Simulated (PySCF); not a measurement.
Gas-phase reaction: SiH₂Br₂ + SiH₄ ⇌ 2 SiH₃Br

Method: PySCF energies plus ideal-gas RRHO corrections (1 bar). Table values come from the NASA 1993 polynomials. † marks an energy on the PBE0/def2-TZVP geometry and frequencies; other levels use their own. CCSD(T) freezes the core. 6-31G* has spherical d functions here. All species are closed-shell singlets. B3LYP is the form with VWN-RPA correlation. Br: all electrons, no relativistic terms. CCSD(T) isn't extrapolated to the basis-set limit. The table's entry may be an old estimate for SiH₂Br₂, SiH₃Br (not checked at source).

| level | ΔH°(298 K), kJ |
|---|---|
| table | -0.4 |
| B3LYP/6-31G* | ___ |
| CCSD(T)/def2-TZVPP† | 3.6 |
| HF/6-31G* | -5.7 |
| PBE/def2-TZVP† | 4.7 |
| PBE0/def2-SVP† | ___ |
| PBE0/def2-TZVP | ___ |

Fill in the missing entries.


- B3LYP/6-31G*, ΔH°(298 K), kJ: 1.6
- PBE0/def2-SVP†, ΔH°(298 K), kJ: 4.0
- PBE0/def2-TZVP, ΔH°(298 K), kJ: 2.8
